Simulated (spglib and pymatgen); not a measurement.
Space group C2/c (No. 15); a = 6.2630 Å, b = 21.5381 Å, c = 6.2785 Å, α = 90.00°, β = 90.29°, γ = 90.00°

```json
[
 {"atom": "Ba", "site": "4e", "symmetry": "2", "x": "0.0000", "y": "0.6869", "z": "0.2500"},
 {"atom": "Si", "site": "8f", "symmetry": "1", "x": "0.0002", "y": "0.1603", "z": "0.0241"},
 {"atom": "Si", "site": "8f", "symmetry": "1", "x": "0.2269", "y": "0.3409", "z": "0.2529"},
 {"atom": "Si", "site": "8f", "symmetry": "1", "x": "0.3716", "y": "0.4555", "z": "0.1110"},
 {"atom": "Si", "site": "8f", "symmetry": "1", "x": "0.1278", "y": "0.5443", "z": "0.1114"},
 {"atom": "Si", "site": "4e", "symmetry": "2", "x": "0.0000", "y": "0.2505", "z": "0.2500"},
 {"atom": "Rh", "site": "4e", "symmetry": "2", "x": "0.0000", "y": "0.0696", "z": "0.2500"},
 {"atom": "Rh", "site": "4e", "symmetry": "2", "x": "0.0000", "y": "0.4318", "z": "0.2500"}
]
```

Problem. List the strongest reflections for Cu Kα radiation (λ = 1.54184 Å).

Solution. Simulated powder pattern, Cu Kα, λ = 1.54184 Å (kinematic, ideal powder, no thermal factors, no anomalous dispersion; the 30 strongest lines at most, above 1 %, up to 2θ = 90°):

```json
[
 {"2θ (°)": "8.21", "d (Å)": "10.769", "I/Imax (%)": "58", "hkl": "(020)"},
 {"2θ (°)": "21.74", "d (Å)": "4.087", "I/Imax (%)": "24", "hkl": "(041)"},
 {"2θ (°)": "23.54", "d (Å)": "3.779", "I/Imax (%)": "82", "hkl": "(-1 3 1)"},
 {"2θ (°)": "23.63", "d (Å)": "3.766", "I/Imax (%)": "82", "hkl": "(131)"},
 {"2θ (°)": "25.09", "d (Å)": "3.549", "I/Imax (%)": "23", "hkl": "(150)"},
 {"2θ (°)": "28.43", "d (Å)": "3.139", "I/Imax (%)": "92", "hkl": "(002)"},
 {"2θ (°)": "28.50", "d (Å)": "3.131", "I/Imax (%)": "100", "hkl": "(200)"},
 {"2θ (°)": "28.86", "d (Å)": "3.093", "I/Imax (%)": "50", "hkl": "(-1 5 1)"},
 {"2θ (°)": "28.93", "d (Å)": "3.086", "I/Imax (%)": "51", "hkl": "(151)"},
 {"2θ (°)": "32.23", "d (Å)": "2.777", "I/Imax (%)": "28", "hkl": "(112)"},
 {"2θ (°)": "33.09", "d (Å)": "2.707", "I/Imax (%)": "39", "hkl": "(221)+(240)"},
 {"2θ (°)": "33.28", "d (Å)": "2.692", "I/Imax (%)": "75", "hkl": "(080)"},
 {"2θ (°)": "34.25", "d (Å)": "2.618", "I/Imax (%)": "51", "hkl": "(-1 3 2)"},
 {"2θ (°)": "35.48", "d (Å)": "2.530", "I/Imax (%)": "21", "hkl": "(-1 7 1)"},
 {"2θ (°)": "35.54", "d (Å)": "2.526", "I/Imax (%)": "22", "hkl": "(171)"},
 {"2θ (°)": "36.08", "d (Å)": "2.490", "I/Imax (%)": "51", "hkl": "(-2 4 1)"},
 {"2θ (°)": "44.32", "d (Å)": "2.044", "I/Imax (%)": "36", "hkl": "(082)"},
 {"2θ (°)": "44.37", "d (Å)": "2.041", "I/Imax (%)": "40", "hkl": "(280)"},
 {"2θ (°)": "47.46", "d (Å)": "1.916", "I/Imax (%)": "26", "hkl": "(-1 3 3)"},
 {"2θ (°)": "47.55", "d (Å)": "1.912", "I/Imax (%)": "24", "hkl": "(-3 3 1)"},
 {"2θ (°)": "47.60", "d (Å)": "1.910", "I/Imax (%)": "26", "hkl": "(133)"},
 {"2θ (°)": "47.69", "d (Å)": "1.907", "I/Imax (%)": "24", "hkl": "(331)"},
 {"2θ (°)": "50.57", "d (Å)": "1.805", "I/Imax (%)": "32", "hkl": "(-1 5 3)"},
 {"2θ (°)": "50.66", "d (Å)": "1.802", "I/Imax (%)": "30", "hkl": "(-3 5 1)"},
 {"2θ (°)": "50.70", "d (Å)": "1.800", "I/Imax (%)": "33", "hkl": "(153)"},
 {"2θ (°)": "50.79", "d (Å)": "1.798", "I/Imax (%)": "29", "hkl": "(351)"},
 {"2θ (°)": "50.96", "d (Å)": "1.792", "I/Imax (%)": "26", "hkl": "(-1 11 1)"},
 {"2θ (°)": "51.01", "d (Å)": "1.790", "I/Imax (%)": "26", "hkl": "(1 11 1)"},
 {"2θ (°)": "53.46", "d (Å)": "1.714", "I/Imax (%)": "25", "hkl": "(-2 8 2)+(223)"},
 {"2θ (°)": "53.63", "d (Å)": "1.709", "I/Imax (%)": "26", "hkl": "(282)+(-2 10 1)"}
]
```

The structure is the DFT-relaxed one (GGA, GGA+U or r2SCAN) of Materials Project entry mp-1190822. Analysis: spglib and pymatgen, 0.01 Å.
